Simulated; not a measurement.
# LaCuB in the AlB2 type: Migdal–Eliashberg transition temperature, part 3 of 3

Wanted: λ, ω_log and Tc of LaCuB in the AlB2 type. The cell shown first is a relaxed one, from steps not shown here.

DFT PBE, scalar-relativistic, plane waves, PAW.

So far, coupling constant λ: step 2 (electron–phonon run: q 3×3×2, k 6×6×6, scattering 12×12×8) 0.621; step 3 (scattering mesh 18×18×12) 0.647.

The structure was built from a prototype and need not be the compound's stable phase.

**4. Electron–phonon run: q 3×3×2, k 9×9×6, scattering 12×12×12**

The next rung changes the k mesh of the density and its response; the scattering mesh, which samples the Fermi surface.

Input file input.yaml:

```yaml
crystal:
  lattice:
    - [3.7893694061, 0.0, 0.0]
    - [-1.8946847031, 3.28169017, 0.0]
    - [0.0, 0.0, 4.2490314131]
  atoms:
    - { symbol: La, position: [0.0, 0.0, 0.0] }
    - { symbol: B, position: [0.3333333333, 0.6666666667, 0.5] }
    - { symbol: Cu, position: [0.6666666667, 0.3333333333, 0.5] }
kpoints:
  mp_grid: { grid: [9, 9, 6] }
hamiltonian:
  xc: pbe
scf:
  occupations: { method: methfessel_paxton, width: 0.2 }
output:
  eigenvalues: true
phonons:
  method: dfpt
  qmesh: [3, 3, 2]
  temperatures: { t_max: 1000, t_step: 50 }
  qpath:
    path:
      - [[0.0, 0.0, 0.0], [0.5, 0.0, 0.0], [0.33333333, 0.33333333, 0.0], [0.0, 0.0, 0.0], [0.0, 0.0, 0.5], [0.5, 0.0, 0.5], [0.33333333, 0.33333333, 0.5], [0.0, 0.0, 0.5]]
      - [[0.5, 0.0, 0.5], [0.5, 0.0, 0.0]]
      - [[0.33333333, 0.33333333, 0.5], [0.33333333, 0.33333333, 0.0]]
    npoints: 10
  electrical_resistivity:
    mesh: [12, 12, 12]
    temperatures: [20.0, 50.0, 77.0, 100.0, 150.0, 200.0, 300.0, 400.0, 600.0, 800.0]
  superconductivity: { mesh: [12, 12, 12] }
```

Command:

```
dft run input.yaml --threads 4 --pin off --max-ram 10240MiB --backend cpu --events-out ev --progress --plain --runs-dir out
```

Numbers of over 12 decimals in the logs are rounded to 6 here.

Output:

```text
[...]
Crystal: 3 atoms, lattice volume = 52.839 Å³
Basis set: ecut = 420 eV, 1011 PW (Γ), exchange–correlation on 54×54×60 points (8 copies of the dense FFT grid, shifted against one another)
Bands: 21, of which v1, the nominal top of the filled ones, is band 17 counted from 1 (16 counted from 0)
Symmetry: 12 space group operations
k-points: 48 of 486 (time reversal used)
[...]
SCF iter   1: F=—  HF=-13031.196119 eV  |F-HF|=—  |Δ(HF+E_count)|=         —  Δρ=5.08e-3  dr2=2.07e-2  ethr=1.77e-3  ⟨swp⟩=4.1  Hψ=3887  notcnv=0
[...]
SCF iter  11: F=-13031.192470 eV  HF=-13031.192470 eV  |F-HF|=1.82e-12  |Δ(HF+E_count)|=  1.09e-11  S|Δr|=    0.00e0  Δρ=1.03e-7  dr2=5.49e-12  ethr=1.00e-12  ⟨swp⟩=7.1  Hψ=4673  notcnv=0
SCF 1 converged in 11 iterations: F = -13031.192470 eV  dr2 = 5.49e-12
[...]
SCF iter   1: F=—  HF=-13031.196119 eV  |F-HF|=—  |Δ(HF+E_count)|=         —  Δρ=5.08e-3  dr2=2.07e-2  ethr=1.77e-3  ⟨swp⟩=4.1  Hψ=3887  notcnv=0
[...]
SCF iter  11: F=-13031.192470 eV  HF=-13031.192470 eV  |F-HF|=3.64e-12  |Δ(HF+E_count)|=  1.09e-11  S|Δr|=    0.00e0  Δρ=1.04e-7  dr2=5.55e-12  ethr=1.00e-12  ⟨swp⟩=3.7  Hψ=2161  notcnv=0
SCF 2 converged in 11 iterations: F = -13031.192470 eV  dr2 = 5.55e-12
[...]
SCF converged after 11 iterations
[...]
Free energy (F): -13031.192470 eV
[...]
Internal energy: -13031.194098 eV  (E = F + TS)
E sigma→0 (E₀):  -13031.192877 eV
Entropy (-TS):   0.001628 eV (0.543 meV/atom)
Fermi energy:    12.610048 eV
[...]
--- Band table (eV; the first three rows and the last of 48) ---
  k-point 0: bands = [... 13 lower, 9.3211, 12.7412, 12.8368, 13.1975, 13.1975, 14.3829, 15.2380, 15.2380]
  k-point 1: bands = [... 13 lower, 9.3209, 11.6772, 13.3662, 13.3662, 13.6405, 14.3684, 15.2111, 15.2111]
  k-point 2: bands = [... 13 lower, 9.3023, 10.4078, 13.8078, 13.8078, 14.2518, 14.5589, 15.0991, 15.0991]
  k-point 47: bands = [... 13 lower, 9.3681, 9.9247, 11.8863, 12.3838, 13.2431, 14.8783, 15.2531, 15.2707]
[...]
ASR residual: 5.002e-5 → 0.000e0 eV/Å²; symmetrization residual: 2.362e-7 eV/Å²
  ASR residual per site (eV/Å²): 1.23e-5 1.62e-5 5.00e-5
  Γ frequencies (cm⁻¹): 0.00 0.00 0.00 100.66 113.91 113.91 176.95 347.46 347.46
--- Phonons (arbitrary-q DFPT): 6 irreducible q on the 3×3×2 mesh ---
[...]
interpolated dispersion: 93 rows × 9 modes
[...]
--- Electrical resistivity: potentials and phonons of a 3×3×2 supercell ---
[...]
at the Fermi level of each mesh (of a tensor a third of its trace):
[...]
12×12×12                     0.8581              4.1228    0.6136    0.6284          16.262
          6×6×6                     0.9506              4.0086    0.6770    0.6932          15.681
          3×3×3                     1.0481              3.3460    0.7352    0.7160          15.822
  resistivity on the deck's mesh, µΩ·cm:
[...]
20.00     2.6286e-1              no     1.1346e-1     1.1346e-1     5.6164e-1       3.8836e-1         3.0236e-1
     50.00      3.5006e0              no      1.7437e0      1.7437e0      7.0145e0        3.9473e0          3.5859e0
     77.00      8.1429e0              no      4.2093e0      4.2093e0      1.6010e1        8.7883e0          8.2067e0
    100.00      1.2805e1              no      6.7493e0      6.7493e0      2.4915e1        1.3615e1          1.2830e1
    150.00      2.4050e1              no      1.3034e1      1.3034e1      4.6082e1        2.5209e1          2.3986e1
    200.00      3.5661e1              no      1.9670e1      1.9670e1      6.7644e1        3.7274e1          3.5525e1
    300.00      5.8328e1              no      3.2917e1      3.2917e1      1.0915e2        6.1320e1          5.8085e1
    400.00      8.0061e1              no      4.6009e1      4.6009e1      1.4816e2        8.4716e1          7.9752e1
    600.00      1.2118e2              no      7.2186e1      7.2186e1      2.1917e2        1.2894e2          1.2080e2
    800.00      1.5981e2              no      9.8844e1      9.8844e1      2.8175e2        1.7022e2          1.5944e2
[...]
vibrations of 18 cells: unjudged by the run; compare a larger repeat
[...]
--- Superconductivity: potentials and phonons of a 3×3×2 supercell ---
           mesh         λ    ħω_log (meV)  μ* declared at (meV)
       12×12×12    0.6136          16.262               24.569
          6×6×6    0.6770          15.681               23.874
          3×3×3    0.7352          15.822               23.429
  λ by the species' shares of the modes' patterns: La 0.2466, B 0.2301, Cu 0.1369
[...]
0.08      5.599         5.814         5.085         5.109         5.179         5.200          5.204
      0.10      4.613         4.773         4.032         4.044         4.120         4.139          4.133
      0.12      3.711         3.828         3.125         3.142         3.206         3.238          3.220
      0.13      3.294         3.393         2.725         2.749         2.802         2.843          2.820
      0.14      2.902         2.985         2.360         2.392         2.433         2.484          2.456
      0.16      2.191         2.249         1.730         1.780         1.795         1.865          1.828
      0.20      1.089         1.114         0.833         0.909         0.880         0.975          0.929
[...]
vibrations of 18 cells: unjudged by the run; compare a larger repeat
[...]
```

Elapsed: 5.1 min, on 4 threads of Intel Xeon 6975P-C (Granite Rapids), shared host; peak memory 5.4 GiB.

This step gave:

```
zero point energy                                 : 0.1021 eV/cell
highest frequency, solved or plainly interpolated : 409.4 cm⁻¹
Debye temperature (second moment)                 : 395 K
resistivity at 300 K                              : 58.33 μΩ cm, mean of the axes
coupling constant λ                               : 0.6136
density of states at the Fermi level              : 0.8581 states/eV a spin and cell
log mean phonon energy ħω_log                     : 16.26 meV
transport coupling constant λ_tr                  : 0.6364, 0.6364, 0.6124 (xx, yy, zz)
Drude plasma energy                               : 4.729, 4.729, 2.502 eV (xx, yy, zz)
resistivity times mean free path                  : 11.48, 11.48, 29.33 × 10⁻¹⁶ Ω m² (xx, yy, zz)
second-moment phonon energy ħω₂                   : 24.57 meV
```

Transition temperatures:

```
  μ*  McMillan Tc (K)  Allen–Dynes Tc (K)  isotropic Fermi-surface Tc (K)  isotropic full bandwidth Tc (K)  anisotropic Fermi-surface Tc (K)  anisotropic full bandwidth Tc (K)  anisotropic narrow window Tc (K)
0.08              5.6                5.81                            5.09                             5.11                              5.18                                5.2                               5.2
 0.1             4.61                4.77                            4.03                             4.04                              4.12                               4.14                              4.13
0.12             3.71                3.83                            3.12                             3.14                              3.21                               3.24                              3.22
0.13             3.29                3.39                            2.73                             2.75                               2.8                               2.84                              2.82
0.14              2.9                2.98                            2.36                             2.39                              2.43                               2.48                              2.46
0.16             2.19                2.25                            1.73                             1.78                               1.8                               1.87                              1.83
 0.2             1.09                1.11                           0.833                            0.909                              0.88                              0.975                             0.929
```

The Eliashberg function α²F has structure finer than the step of the table below, so its rows give means over 2 meV, whole bins alone (the curve runs from 0.198 to 50.4 meV). Peaks (meV: height): α²F 8.1: 0.356, 12.8: 0.207, 20.7: 0.361, 25.5: 0.348, 42.1: 0.899; α²F tr 8.1: 0.363, 12.8: 0.235, 17.6: 0.258, 20.7: 0.426, 25.5: 0.333, 42.1: 1.18.

Table of Eliashberg function α²F by phonon energy; means over each step:

```
phonon energy (meV)      α²F   α²F tr
                  2  0.00387  0.00171
                  4   0.0162   0.0110
                  6   0.0472   0.0403
                  8    0.232    0.242
                 10    0.101   0.0950
                 12    0.141    0.148
                 14   0.0925   0.0995
                 16   0.0871   0.0884
                 18    0.141    0.165
                 20    0.178    0.192
                 22   0.0584   0.0702
                 24   0.0883   0.0762
                 26    0.235    0.221
                 28    0.160    0.154
                 30    0.149    0.126
                 32    0.103   0.0759
                 34   0.0502   0.0351
                 36   0.0309   0.0194
                 38   0.0169  0.00896
                 40   0.0400   0.0349
                 42    0.527    0.642
                 44    0.364    0.416
                 46    0.180    0.240
                 48    0.108    0.174
```

The Eliashberg function α²F has structure finer than the step of the table below, so its rows give means over 2.5 meV, whole bins alone (the curve runs from 0.198 to 50.4 meV). Peaks (meV: height): α²F 8.10: 0.356, 20.74: 0.361, 25.48: 0.348, 42.08: 0.899; La 8.10: 0.294, 11.26: 0.145, 12.84: 0.175, 20.74: 0.0668; B 25.48: 0.336, 42.08: 0.88; Cu 8.10: 0.0603, 17.58: 0.164, 19.16: 0.130, 20.74: 0.290.

Table of Eliashberg function α²F by phonon energy; means over each step:

```
phonon energy (meV)      α²F       La        B       Cu
                2.5  0.00635  0.00430   2.8e-4  0.00177
                5.0   0.0277   0.0201  0.00105  0.00653
                7.5    0.189    0.154  0.00180   0.0338
               10.0    0.111   0.0995   5.7e-4   0.0111
               12.5    0.143    0.123   8.6e-4   0.0188
               15.0   0.0672   0.0216  0.00363   0.0419
               17.5    0.130   0.0162  0.00851    0.106
               20.0    0.179   0.0297  0.00470    0.144
               22.5   0.0397  0.00404   0.0157   0.0199
               25.0    0.194  0.00102    0.183   0.0101
               27.5    0.161  0.00103    0.155  0.00503
               30.0    0.149   6.6e-4    0.145  0.00343
               32.5   0.0868   1.4e-4   0.0849  0.00178
               35.0   0.0394   5.6e-7   0.0386   7.5e-4
               37.5   0.0201        0   0.0198   3.5e-4
               40.0   0.0569   3.2e-4   0.0545  0.00209
               42.5    0.552  0.00236    0.532   0.0169
               45.0    0.231   9.1e-4    0.220   0.0102
               47.5    0.133   4.9e-4    0.127  0.00524
```

Anisotropic full-bandwidth solution, weighted at the Fermi level. Gaps:

```
 mu*  T (K)  mean gap (meV)  5 % (meV)  95 % (meV)  mean Z
 0.1   1.03           0.638      0.582       0.704    1.65
 0.1   2.07           0.611      0.558       0.675    1.65
 0.1    3.1           0.496      0.453       0.549    1.65
 0.1   3.73           0.337      0.308       0.373    1.66
0.13  0.711           0.434      0.392       0.484    1.65
0.13   1.42           0.415      0.375       0.464    1.65
0.13   2.13           0.337      0.304       0.376    1.66
0.13   2.56           0.229      0.207       0.256    1.66
0.16  0.466           0.282      0.251       0.319    1.66
0.16  0.933            0.27       0.24       0.305    1.66
0.16    1.4           0.219      0.195       0.248    1.66
0.16   1.68           0.148      0.132       0.168    1.66
```

The dTc/da2F by phonon energy:

```
phonon energy (meV)  dTc/da2F (K/meV)
                2.5              5.23
                5.0              4.39
                7.5              3.64
               10.0              3.08
               12.5              2.67
               15.0              2.35
               17.5              2.09
               20.0              1.88
               22.5              1.70
               25.0              1.54
               27.5              1.42
               30.0              1.31
               32.5              1.21
               35.0              1.13
               37.5              1.06
               40.0             0.985
               42.5             0.924
               45.0             0.870
               47.5             0.821
               50.0             0.777
```

Share of the Fermi-level states against lambda of a state:

```
lambda of a state  share of the Fermi-level states
            0.411                                0
            0.429                                0
            0.447                                0
            0.465                                0
            0.483                           4.0e-4
            0.500                           1.0e-4
            0.518                           0.0077
            0.536                           0.0235
            0.554                            0.116
            0.571                           0.0788
            0.589                            0.163
            0.607                            0.123
            0.625                            0.157
            0.643                            0.172
            0.660                           0.0701
            0.678                           0.0564
            0.696                           0.0119
            0.714                           5.0e-4
            0.731                           0.0124
            0.749                                0
            0.767                                0
            0.785                                0
            0.802                                0
            0.820                           0.0067
```

**5. Results**

| Item | Value |
| --- | --- |
| meshes | q 3×3×2, k 9×9×6, scattering 12×12×12 |
| coupling constant λ | 0.614 |
| log mean phonon energy ħω_log | 16.3 meV |
| Allen–Dynes Tc at μ* = 0.1 | 4.77 K |
| Allen–Dynes Tc at μ* = 0.13 | 3.39 K |
| anisotropic Eliashberg Tc at μ* = 0.1 | 4.14 K |
| anisotropic Eliashberg Tc at μ* = 0.13 | 2.84 K |

In the last run (PBE, q 3×3×2, k 9×9×6, scattering 12×12×12), with λ = 0.61 and ħω_log = 16.3 meV, Tc at μ* = 0.13 is 3.3 K by McMillan's formula, 3.4 K by Allen and Dynes's and 2.8 K by the anisotropic Eliashberg equations. Raising μ* from 0.10 to 0.16 lowers the Allen–Dynes value from 4.8 to 2.2 K. The mean gap at a quarter of Tc gives 2Δ/k_B Tc = 3.55, against 3.53 in weak-coupling theory. By the run's own test λ is not converged in the fine mesh: it moves by 10 % between the two finest, and by up to 15 % in the other runs. The run's transport test calls it not converged in the mesh; ρ(300 K) moves by 28 % in the component that moves most. Over the runs, λ takes the values 0.621, 0.647 and 0.614, in the order shown. The structure is a hand-built model. The compound is a prototype filled by a generator; whether it can be made, and whether it orders so, was not tested. μ* is a typed number, phonons are harmonic, and spin fluctuations are left out; at μ* = 0.13 McMillan's formula turns 1 % in λ into about 3.6 % in Tc.

[Logs are printed without paths, hosts, clocks, repeated set-up lines and the standing remarks that a program may print on its own settings, such as how far it seeks lower states.]

[Hosts, paths, dates, database ids (printed as entryN), source tags and the programs' standing remarks are cut or masked in the printed files.]
